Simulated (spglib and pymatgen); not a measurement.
```
CELL_PARAMETERS angstrom
      5.59122     0.00000     0.00000
      0.00000     5.59122     0.00000
      0.00000     0.00000     5.59122
ATOMIC_POSITIONS crystal
  Zr 0.50000 0.25000 0.00000
  Zr 0.50000 0.75000 0.00000
  Zr 0.25000 0.00000 0.50000
  Zr 0.75000 0.00000 0.50000
  Zr 0.00000 0.50000 0.25000
  Zr 0.00000 0.50000 0.75000
  Hg 0.50000 0.50000 0.50000
  Hg 0.00000 0.00000 0.00000
```

Q: Give the reciprocal lattice vectors (with 2π) and the volume of the Brillouin zone.

A: rows in 1/Å:
```
1.1238  0.0000  0.0000
0.0000  1.1238  0.0000
0.0000  0.0000  1.1238
```

Zone volume 1.419 Å⁻³.

Q: Reduce the Γ-centred 8×8×8 Monkhorst–Pack mesh by symmetry and time reversal: how many points are left?

A: 35 of 512.

Coordinates from mp-1630 of the Materials Project (computed, not measured). Worked out with spglib and pymatgen to 0.01 Å.
